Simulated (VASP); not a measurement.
# PIr2: input slips in a relaxation and what they do, part 2 of 2

Some relaxations of PIr2 get a fault in the input on purpose. Which of them show, and how? The starting structure is a measured crystal structure from the Crystallography Open Database. The first relaxation on each setting starts from this cell expanded by 3 % in volume.

VASP 6.6.1.

Results so far: reference 14.17 Å³ an atom; an ionic step far too long 14.17 Å³ an atom; a leftover external pressure of 100 kbar 13.74 Å³ an atom.

## (5) Relaxation with a functional's name that the tag doesn't take

Level of this step: the functional as typed; plane waves and PAW (Ir, P) (VASP).

A slip made on purpose: a functional's name that the tag doesn't take. Against step 2 the input has GGA = PBESOL (also changed: NELM).

File INCAR:

```
SYSTEM = PIr2
PREC = Accurate
ENCUT = 450
EDIFF = 1E-06
NELM = 60
ISMEAR = 1
SIGMA = 0.15
LREAL = .FALSE.
ALGO = Normal
GGA = PBESOL
NBANDS = 17
LASPH = .TRUE.
LORBIT = 11
LWAVE = .FALSE.
LCHARG = .FALSE.
KPAR = 4
IBRION = 2
NSW = 50
ISIF = 3
EDIFFG = -0.006
```

File POSCAR:

```
PIr2
1.0
    0.0000000000      2.7949027722      2.7949027722
    2.7949027722      0.0000000000      2.7949027722
    2.7949027722      2.7949027722      0.0000000000
Ir P
2 1
Direct
    0.7500000000      0.7500000000      0.7500000000
    0.2500000000      0.2500000000      0.2500000000
    0.0000000000      0.0000000000      0.0000000000
```

File KPOINTS:

```
Automatic mesh
0
Gamma
12 12 12
0 0 0
```

The projector-augmented-wave data sets are Ir and P (PBE family, release 64).

Launch:

```console
$ mpirun -np 4 vasp_std
```

The log of the run:

```text
[banner, memory and clock lines left out]
running    4 mpi-ranks, on    1 nodes
[...]
|                                                                             |
|     EEEEEEE  RRRRRR   RRRRRR   OOOOOOO  RRRRRR      ###     ###     ###     |
|     E        R     R  R     R  O     O  R     R     ###     ###     ###     |
|     E        R     R  R     R  O     O  R     R     ###     ###     ###     |
|     EEEEE    RRRRRR   RRRRRR   O     O  RRRRRR       #       #       #      |
|     E        R   R    R   R    O     O  R   R                               |
|     E        R    R   R    R   O     O  R    R      ###     ###     ###     |
|     EEEEEEE  R     R  R     R  OOOOOOO  R     R     ###     ###     ###     |
|                                                                             |
|     Error: One of the selected functionals does not exist.                  |
|                                                                             |
|       ---->  I REFUSE TO CONTINUE WITH THIS SICK JOB ... BYE!!! <----       |
|                                                                             |

1
1
1
1
```

Run time: 3.8 s. Hardware: 4 MPI ranks of Intel Xeon Platinum 8559C (Emerald Rapids), shared host.

VASP stopped with this message: “Error: One of the selected functionals does not exist”.

## (6) Relaxation with a loose electronic threshold

A slip made on purpose: a loose electronic threshold. Against step 2 the input has EDIFF = 0.01 (also changed: NELM and NSW).

INCAR, as its differences from that of step 5:

```diff
@@ -3,3 +3,3 @@
 ENCUT = 450
-EDIFF = 1E-06
+EDIFF = 0.01
 NELM = 60
@@ -9,3 +9,3 @@
 ALGO = Normal
-GGA = PBESOL
+GGA = PS
 NBANDS = 17
@@ -17,3 +17,3 @@
 IBRION = 2
-NSW = 50
+NSW = 30
 ISIF = 3
```

POSCAR is that of step 5.

KPOINTS is that of step 5.

Launch:

```console
$ mpirun -np 4 vasp_std
```

The log of the run:

```text
[... set-up lines as in an earlier step ...]
 entering main loop
       N       E                     dE             d eps       ncg     rms          rms(c)
[... 8 cycles as in an earlier step ...]
DAV:   9    -0.266846679930E+02    0.77148E-03   -0.37606E-03  2950   0.451E-01
   1 F= -.26684668E+02 E0= -.26684605E+02  d E =-.266847E+02
[... from here on, the cycles between the ionic steps are left out ...]
   2 F= -.26528864E+02 E0= -.26528881E+02  d E =0.155804E+00
   3 F= -.26712798E+02 E0= -.26712755E+02  d E =-.281304E-01
   4 F= -.26713199E+02 E0= -.26713155E+02  d E =-.285307E-01
   5 F= -.26674174E+02 E0= -.26674158E+02  d E =0.104937E-01
   6 F= -.26714728E+02 E0= -.26714682E+02  d E =-.300599E-01
   7 F= -.26713382E+02 E0= -.26713338E+02  d E =-.287137E-01
   8 F= -.26713404E+02 E0= -.26713362E+02  d E =-.287364E-01
   9 F= -.26713411E+02 E0= -.26713369E+02  d E =-.287432E-01
[...]
reached required accuracy - stopping structural energy minimisation
```

Run time: 24 s. Hardware: 4 MPI ranks; peak memory 0.74 GiB.

From OUTCAR (step 6):

```text
  Total       -0.0026444     -0.0026444     -0.0026444     -0.0000000      0.0000000     -0.0000000
  in kB       -0.0997298     -0.0997298     -0.0997298     -0.0000000      0.0000000     -0.0000000
  external PRESSURE =      -0.0997298 kB  Pullay stress =       0.0000000 kB

 POSITION                                       TOTAL-FORCE (eV/Angst)
 -----------------------------------------------------------------------------------
      4.15421      4.15421      4.15421         0.000000      0.000000     -0.000000
      1.38474      1.38474      1.38474        -0.000000     -0.000000      0.000000
      0.00000      0.00000      0.00000        -0.000000     -0.000000      0.000000
 -----------------------------------------------------------------------------------
    total drift:                                0.000000      0.000000     -0.000000

  FREE ENERGIE OF THE ION-ELECTRON SYSTEM (eV)
  ---------------------------------------------------
  free  energy   TOTEN  =       -26.7134111682 eV

  energy  without entropy=      -26.7132845429  energy(sigma->0) =      -26.71336896

[... 2 parts as in an earlier step ...]

[... 2 further parts left out ...]
[key lines of the parts left out:]
E-fermi :   9.8000
```

Logs of long relaxations may skip ionic steps without a mark.

With a loose electronic threshold the cell ends at 14.161 Å³ an atom, -0.05 % from the reference.

## (7) All runs side by side

```
                                          run            ended  volume (Å³/atom)  change (%)  bulk modulus (GPa)  pressure left (GPa)  core minutes
                                    reference        converged            14.168           -               306.9                  0.0          1.85
                   an ionic step far too long        converged            14.167       -0.01                   -                 0.01          2.07
     a leftover external pressure of 100 kbar        converged            13.744       -2.99                   -                 10.0           1.8
a functional's name that the tag doesn't take  stopped by VASP                 -           -                   -                    -         0.253
                 a loose electronic threshold        converged            14.161       -0.05                   -                -0.01           1.6
```

Core minutes are wall time times ranks, summed over the relaxations behind a row (those for a bulk modulus apart), on shared hosts.

## (8) What came out

* volume of the reference: 14.17 Å³/atom
* volume against the reference, an ionic step far too long: -0.01 %
* volume against the reference, a leftover external pressure of 100 kbar: -2.99 %
* volume against the reference, a loose electronic threshold: -0.05 %
* run with a functional's name that the tag doesn't take: stopped by VASP

VASP stopped by itself in the run with a functional's name that the tag doesn't take. Finished, but with signs in the output that stand out against the reference: an ionic step far too long, with the volume changed by less than 0.1 % (signs: an energy that rises by up to 3.4 eV an atom on the way); a leftover external pressure of 100 kbar, with the volume changed by -3.0 % (signs: the Pulay stress that OUTCAR prints, which here is the typed pressure and an energy that rises by up to 0.6 eV an atom on the way). Little came of a loose electronic threshold in this material. The reference was restarted once and the runs with a slip weren't, so their cells may not have settled fully. Further runs on this material are not shown.

[Lines on the potential files, build, host, timing and source positions are cut from VASP's logs without a mark.]

[Logs are printed without paths, hosts, clocks, repeated set-up lines and the standing remarks that a program may print on its own settings, such as how far it seeks lower states.]

[Hosts, paths, dates, database ids (printed as entryN), source tags and the programs' standing remarks are cut or masked in the printed files.]
